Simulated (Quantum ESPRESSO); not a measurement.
**Worked example: self-consistent single point of LaOsN3 (P2_1/m, 10 atoms in the cell) in Quantum ESPRESSO**

Method of the run: PBEsol, GBRV 1.5 ultrasoft (PBESOL) pseudopotentials (plane waves; Quantum ESPRESSO).

Input:

```fortran
&control
    calculation = 'scf'
    prefix = 'LaOsN3'
    outdir = './tmp/'
    pseudo_dir = './'
    tprnfor = .true.
    tstress = .true.
/
&system
    ibrav = 0
    nat = 10
    ntyp = 3
    ecutwfc = 40
    ecutrho = 320
    occupations = 'smearing'
    smearing = 'mp'
    degauss = 0.0073499
/
&electrons
    conv_thr = 1.0d-10
/
ATOMIC_SPECIES
La   138.9055  la_pbesol_v1.uspp.F.UPF
Os   190.2300  os_pbesol_v1.2.uspp.F.UPF
N     14.0070  n_pbesol_v1.2.uspp.F.UPF
ATOMIC_POSITIONS crystal
La    0.080530000    0.250000000    0.287210000
La    0.919470000    0.750000000    0.712790000
Os    0.516320000    0.750000000    0.094030000
Os    0.483680000    0.250000000    0.905970000
N     0.461380000    0.250000000    0.631600000
N     0.538620000    0.750000000    0.368400000
N     0.014570000    0.750000000    0.092780000
N     0.985430000    0.250000000    0.907220000
N     0.702670000    0.250000000    0.534750000
N     0.297330000    0.750000000    0.465250000
K_POINTS automatic
5 4 3  0 0 0
CELL_PARAMETERS bohr
   7.250841346     0.000000000     0.000000000
   0.000000000     9.007795313     0.000000000
  -1.734093950     0.000000000    13.892281921
```

The program printed (abridged):

```
     Message from routine setup:
     using ibrav=0 with symmetry is DISCOURAGED, use correct ibrav instead
     G-vector sticks info
     --------------------
     sticks:   dense  smooth     PW     G-vecs:    dense   smooth      PW
     Sum        1663     837    241                87709    30983    4933

     bravais-lattice index     =            0
     lattice parameter (alat)  =       7.2508  a.u.
     unit-cell volume          =     907.3618 (a.u.)^3
     number of atoms/cell      =           10
     number of atomic types    =            3
     number of electrons       =        84.00
     number of Kohn-Sham states=           50
     kinetic-energy cutoff     =      40.0000  Ry
     charge density cutoff     =     320.0000  Ry
     scf convergence threshold =      1.0E-10
     mixing beta               =       0.7000
     number of iterations used =            8  plain     mixing
     Exchange-correlation= SLA  PW   PSX  PSC
                           (   1   4  10   8   0   0   0)

     crystal axes: (cart. coord. in units of alat)
               a(1) = (   1.000000   0.000000   0.000000 )
               a(2) = (   0.000000   1.242310   0.000000 )
               a(3) = (  -0.239158   0.000000   1.915954 )

     reciprocal axes: (cart. coord. in units 2 pi/alat)
               b(1) = (  1.000000 -0.000000  0.124824 )
               b(2) = (  0.000000  0.804952 -0.000000 )
               b(3) = (  0.000000  0.000000  0.521933 )

     ./la_pbesol_v1.uspp.F.UPF
     Pseudo is Ultrasoft + core correction, Zval = 11.0
     Using radial grid of  995 points,  8 beta functions with:
     Q(r) pseudized with  8 coefficients,  rinner =    1.700   1.700   1.700
                                                       1.700   1.700   1.700
                                                       1.700

     ./os_pbesol_v1.2.uspp.F.UPF
     Pseudo is Ultrasoft + core correction, Zval = 16.0
     Using radial grid of  983 points,  8 beta functions with:
     Q(r) pseudized with  8 coefficients,  rinner =    1.150   1.150   1.150
                                                       1.150   1.150   1.150
                                                       1.150

     ./n_pbesol_v1.2.uspp.F.UPF
     Pseudo is Ultrasoft + core correction, Zval =  5.0
     Using radial grid of  729 points,  4 beta functions with:
     Q(r) pseudized with  8 coefficients,  rinner =    0.900   0.900   0.900

     atomic species   valence    mass     pseudopotential
     La               11.00   138.90550     La( 1.00)
     Os               16.00   190.23000     Os( 1.00)
     N                 5.00    14.00700     N ( 1.00)

      4 Sym. Ops., with inversion, found ( 2 have fractional translation)

   Cartesian axes

     site n.     atom                  positions (alat units)
         1        La     tau(   1) = (   0.0118415   0.3105776   0.5502813  )
         2        La     tau(   2) = (   0.7490008   0.9317328   1.3656732  )
         3        Os     tau(   3) = (   0.4938320   0.9317328   0.1801572  )
         4        Os     tau(   4) = (   0.2670104   0.3105776   1.7357973  )
         5        N      tau(   5) = (   0.3103280   0.3105776   1.2101168  )
         6        N      tau(   6) = (   0.4505143   0.9317328   0.7058376  )
         7        N      tau(   7) = (  -0.0076190   0.9317328   0.1777623  )
         8        N      tau(   8) = (   0.7684614   0.3105776   1.7381922  )
         9        N      tau(   9) = (   0.5747805   0.3105776   1.0245567  )
        10        N      tau(  10) = (   0.1860619   0.9317328   0.8913978  )

     number of k points=    24  Methfessel-Paxton smearing, width (Ry)=  0.0073
                       cart. coord. in units 2pi/alat
        k(    1) = (   0.0000000   0.0000000   0.0000000), wk =   0.0333333
        k(    2) = (   0.0000000   0.0000000   0.1739777), wk =   0.0666667
        k(    3) = (   0.0000000   0.2012380   0.0000000), wk =   0.0666667
   [... 21 lines left out ...]

     Dense  grid:    87709 G-vectors     FFT dimensions: (  45,  54,  80)

     Smooth grid:    30983 G-vectors     FFT dimensions: (  30,  40,  60)

     Initial potential from superposition of free atoms

     starting charge      82.9411, renormalised to      84.0000

     negative rho (up, down):  4.096E-01 0.000E+00

     Self-consistent Calculation

     iteration #  1     ecut=    40.00 Ry     beta= 0.70
     Davidson diagonalization with overlap
     ethr =  1.00E-02,  avg # of iterations =  2.0

     negative rho (up, down):  3.943E-01 0.000E+00

     total energy              =    -721.47604754 Ry
     estimated scf accuracy    <       1.58594203 Ry

     iteration #  2     ecut=    40.00 Ry     beta= 0.70
     Davidson diagonalization with overlap
     ethr =  1.89E-03,  avg # of iterations =  8.2

     negative rho (up, down):  3.715E-01 0.000E+00

     total energy              =    -720.31929231 Ry
     estimated scf accuracy    <      15.45961126 Ry

     iteration #  3     ecut=    40.00 Ry     beta= 0.70
     Davidson diagonalization with overlap
     ethr =  1.89E-03,  avg # of iterations =  8.3

     negative rho (up, down):  3.613E-01 0.000E+00

     total energy              =    -722.03007289 Ry
     estimated scf accuracy    <       3.09475318 Ry

   [... 11 blocks of this kind left out ...]

     iteration # 15     ecut=    40.00 Ry     beta= 0.70
     Davidson diagonalization with overlap
     ethr =  1.88E-12,  avg # of iterations =  5.6

     negative rho (up, down):  3.628E-01 0.000E+00

     total energy              =    -722.41456042 Ry
     estimated scf accuracy    <          1.5E-09 Ry

     iteration # 16     ecut=    40.00 Ry     beta= 0.70
     Davidson diagonalization with overlap
     ethr =  1.74E-12,  avg # of iterations =  4.4

     negative rho (up, down):  3.628E-01 0.000E+00

     End of self-consistent calculation

          k = 0.0000 0.0000 0.0000 (  3867 PWs)   bands (ev):

   -72.2293 -72.2045 -31.8934 -31.8497 -31.5865 -31.5277 -31.5084 -31.2003
   -17.8447 -17.7883  -7.4692  -6.8488  -2.6887  -1.8171  -1.5911  -1.5140
    -1.2869  -1.2840  -0.7717  -0.4247   3.4176   4.0558   6.8243   7.2198
     7.2555   7.5072   8.5496   9.1158   9.7384   9.7912  10.7773  11.0202
    11.1979  11.3794  11.6436  11.9059  11.9977  12.3118  12.3982  12.5303
    13.1966  13.2255  13.3629  14.0325  15.3719  15.5485  16.2048  16.6916
    16.7469  17.1835

          k = 0.0000 0.0000 0.1740 (  3875 PWs)   bands (ev):

   -72.2293 -72.2045 -31.8934 -31.8497 -31.5865 -31.5277 -31.5084 -31.2004
   -17.8390 -17.7939  -7.4741  -6.8531  -2.5921  -1.8004  -1.6600  -1.6099
    -1.2933  -1.2086  -0.7644  -0.4404   3.3582   4.0599   6.8794   7.2143
     7.2821   7.5987   8.6148   8.9975   9.6930   9.7675  10.8891  11.0309
    11.1920  11.3965  11.6985  11.8448  11.9457  12.1476  12.3746  12.7455
    13.2294  13.3189  13.5398  13.5529  14.6143  15.9918  16.2550  16.7131
    16.8788  17.3285

   [... 22 blocks of this kind left out ...]

     the Fermi energy is    14.6241 ev

!    total energy              =    -722.41456042 Ry
     estimated scf accuracy    <          4.1E-11 Ry
     smearing contrib. (-TS)   =       0.00006486 Ry
     internal energy E=F+TS    =    -722.41462528 Ry

     The total energy is F=E-TS. E is the sum of the following terms:
     one-electron contribution =    -165.43714741 Ry
     hartree contribution      =     129.30106065 Ry
     xc contribution           =    -203.89713949 Ry
     ewald contribution        =    -482.38139904 Ry

     convergence has been achieved in  16 iterations

     negative rho (up, down):  3.628E-01 0.000E+00

     Forces acting on atoms (cartesian axes, Ry/au):

     atom    1 type  1   force =     0.00125959   -0.00000000    0.00196808
     atom    2 type  1   force =    -0.00125959    0.00000000   -0.00196808
     atom    3 type  2   force =     0.00118644    0.00000000   -0.00972735
     atom    4 type  2   force =    -0.00118644    0.00000000    0.00972735
     atom    5 type  3   force =     0.00111461    0.00000000    0.00523128
     atom    6 type  3   force =    -0.00111461    0.00000000   -0.00523128
     atom    7 type  3   force =    -0.00054555    0.00000000    0.00004352
     atom    8 type  3   force =     0.00054555    0.00000000   -0.00004352
     atom    9 type  3   force =    -0.00212407    0.00000000   -0.00138688
     atom   10 type  3   force =     0.00212407    0.00000000    0.00138688

     Total force =     0.016543     Total SCF correction =     0.000006

     negative rho (up, down):  3.628E-01 0.000E+00
          total   stress  (Ry/bohr**3)                   (kbar)     P=      -68.51
  -0.00057498   0.00000000   0.00000412          -84.58        0.00        0.61
   0.00000000  -0.00038895   0.00000000            0.00      -57.22        0.00
   0.00000412   0.00000000  -0.00043327            0.61        0.00      -63.74

   JOB DONE.
```

The run converged in 16 iterations.

The starting cell comes from a database of computed structures (which also holds hypothetical and non-ambient phases and stackings), without a prior relaxation at this level. Spin polarisation is off. With a pressure of about -7 GPa the cell is away from its equilibrium volume at this level.

Cost on one core of a shared machine: roughly 4 min.
